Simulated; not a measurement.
# Convergence series on K2LiAlF6 (Fm-3m, 10 atoms in the cell)

```
K2LiAlF6
1.0
    0.00000     3.97674     3.97674
    3.97674     0.00000     3.97674
    3.97674     3.97674     0.00000
K Li Al F
2 1 1 6
Direct
  0.25000   0.25000   0.25000
  0.75000   0.75000   0.75000
  0.50000   0.50000   0.50000
  0.00000   0.00000   0.00000
  0.74910   0.25090   0.25090
  0.25090   0.74910   0.74910
  0.25090   0.74910   0.25090
  0.74910   0.25090   0.74910
  0.25090   0.25090   0.74910
  0.74910   0.74910   0.25090
```

Computed with PBEsol, default PAW files made with PBE (plane waves).

The starting cell was generated: these elements placed on a structure prototype, without a prior relaxation; it need not be a known phase or ordering of this composition. In the base run, with a pressure of about -8 GPa the cell is away from its equilibrium volume at this level. In the base run, forces exceed 1 eV/Å. The program's pressure includes its estimate of the finite-basis (Pulay) stress.

Held fixed: basis.ecutwfc = 30.9 Ry; hamiltonian.xc = pbesol; hamiltonian.pseudopotentials = {kind: paw} (the program's default PAW files); scf.occupations.method = cold; scf.occupations.width = 0.0073 Ry.

ΔF is the free energy per atom less that of the last row (18 18 18).

```tsv
kpoints.mp_grid.grid	ΔF (meV/atom)	pressure (GPa)	largest force (eV/Å)	gap on the mesh (eV)	k-points	iterations
1 1 1	371.8	0.98	2.604	6.163	1	7
2 2 2	2.4	-8.17	2.267	6.421	3	6
3 3 3	0.17	-8.27	2.261	6.425	4	6
4 4 4	-0.05	-8.27	2.261	6.425	8	6
5 5 5	0.00	-8.27	2.261	6.425	10	6
6 6 6	-0.01	-8.27	2.261	6.425	16	6
7 7 7	0.03	-8.27	2.261	6.425	20	6
8 8 8	-0.01	-8.27	2.261	6.425	29	6
10 10 10	0.02	-8.27	2.261	6.425	47	6
11 11 11	0.01	-8.27	2.261	6.425	56	6
14 14 14	0.01	-8.27	2.261	6.425	104	6
18 18 18	0.00	-8.27	2.261	6.425	195	6
```

Energy within 0.5 meV/atom of the last row: from kpoints.mp_grid.grid = 3 3 3 on; the one before it is off by 2.4 meV/atom.

Largest force within 0.02 eV/Å of the last row: from kpoints.mp_grid.grid = 2 2 2 on; the one before it is off by 0.34 eV/Å. The value it settles on is 2.261 eV/Å at this level of theory and with the other settings as held.

The gap is read on the k-point mesh of the run and can differ from the gap over the whole zone at this level.

Keys are those of the program.
